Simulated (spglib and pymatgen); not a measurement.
Space group Pnma (No. 62); a = 7.0735 Å, b = 4.4753 Å, c = 7.8263 Å, α = β = γ = 90.00°

```tsv
atom	site	symmetry	x	y	z
Tm	4c	.m.	0.0111	0.2500	0.8074
Sb	4c	.m.	0.1781	0.2500	0.4107
Ir	4c	.m.	0.2893	0.2500	0.0870
```

List all atoms of the conventional cell.

12 atoms, in fractional coordinates:

| atom | x | y | z |
|---|---|---|---|
| Tm | 0.0111 | 0.2500 | 0.8074 |
| Tm | 0.4889 | 0.7500 | 0.3074 |
| Tm | 0.5111 | 0.2500 | 0.6926 |
| Tm | 0.9889 | 0.7500 | 0.1926 |
| Sb | 0.1781 | 0.2500 | 0.4107 |
| Sb | 0.3219 | 0.7500 | 0.9107 |
| Sb | 0.6781 | 0.2500 | 0.0893 |
| Sb | 0.8219 | 0.7500 | 0.5893 |
| Ir | 0.2107 | 0.7500 | 0.5870 |
| Ir | 0.2893 | 0.2500 | 0.0870 |
| Ir | 0.7107 | 0.7500 | 0.9130 |
| Ir | 0.7893 | 0.2500 | 0.4130 |

Structure: Materials Project mp-1207694, relaxed with DFT. By spglib and pymatgen, symprec 0.01 Å.
